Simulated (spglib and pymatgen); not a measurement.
Yb5Bi3: a form to analyse

```cif
data_Bi12Yb20
_chemical_formula_sum 'Yb20 Bi12'
_space_group_name_H-M_alt 'Pnma'
_space_group_IT_number 62
_space_group_name_Hall '-P 2ac 2n'
_cell_length_a 12.74978
_cell_length_b 9.78099
_cell_length_c 8.43500
_cell_angle_alpha 90.000
_cell_angle_beta 90.000
_cell_angle_gamma 90.000
loop_
_space_group_symop_operation_xyz
  'x, y, z'
  '-x, -y, -z'
  '-x+1/2, -y, z+1/2'
  'x+1/2, y, -z+1/2'
  'x+1/2, -y+1/2, -z+1/2'
  '-x+1/2, y+1/2, z+1/2'
  '-x, y+1/2, -z'
  'x, -y+1/2, z'
loop_
_atom_site_label
_atom_site_type_symbol
_atom_site_symmetry_multiplicity
_atom_site_Wyckoff_symbol
_atom_site_fract_x
_atom_site_fract_y
_atom_site_fract_z
_atom_site_occupancy
Yb1 Yb 8 d 0.07449 0.04367 0.19592 1
Yb2 Yb 4 c 0.23011 0.25000 0.81805 1
Yb3 Yb 4 c 0.00482 0.25000 0.53532 1
Yb4 Yb 4 c 0.28948 0.25000 0.34813 1
Bi1 Bi 8 d 0.32874 0.01271 0.06592 1
Bi2 Bi 4 c 0.01676 0.75000 0.07892 1
```

Task: List the strongest reflections for Cu Kα radiation (λ = 1.54184 Å).

Result: Simulated powder pattern, Cu Kα, λ = 1.54184 Å (kinematic, ideal powder, no thermal factors, no anomalous dispersion; the 30 strongest lines at most, above 1 %, up to 2θ = 90°):

| 2θ (°) | d (Å) | I/Imax (%) | hkl |
|---|---|---|---|
| 23.44 | 3.795 | 18 | (301) |
| 25.26 | 3.525 | 10 | (221) |
| 28.82 | 3.098 | 91 | (122) |
| 29.37 | 3.041 | 21 | (031) |
| 29.80 | 2.998 | 51 | (321) |
| 29.85 | 2.994 | 27 | (302) |
| 29.97 | 2.982 | 53 | (401) |
| 31.33 | 2.856 | 100 | (222) |
| 31.36 | 2.852 | 9.4 | (411) |
| 32.61 | 2.746 | 23 | (103) |
| 32.62 | 2.745 | 9.0 | (231) |
| 33.56 | 2.670 | 60 | (420) |
| 34.88 | 2.573 | 15 | (203) |
| 36.10 | 2.488 | 27 | (213) |
| 36.75 | 2.445 | 53 | (040) |
| 39.58 | 2.277 | 24 | (223) |
| 41.34 | 2.184 | 17 | (521) |
| 43.50 | 2.080 | 10 | (104) |
| 47.94 | 1.898 | 23 | (602) |
| 48.13 | 1.891 | 16 | (441) |
| 48.17 | 1.889 | 11 | (304)+(503) |
| 51.89 | 1.762 | 12 | (523)+(324) |
| 58.22 | 1.585 | 12 | (144) |
| 58.31 | 1.582 | 11 | (125) |
| 59.35 | 1.557 | 11 | (253) |
| 59.99 | 1.542 | 21 | (524) |
| 61.16 | 1.515 | 11 | (820) |
| 61.89 | 1.499 | 15 | (642) |
| 62.25 | 1.491 | 10 | (821) |
| 71.36 | 1.322 | 9.1 | (226) |

Structure: Materials Project mp-567280, relaxed with DFT. (spglib and pymatgen; tolerance 0.01 Å.)
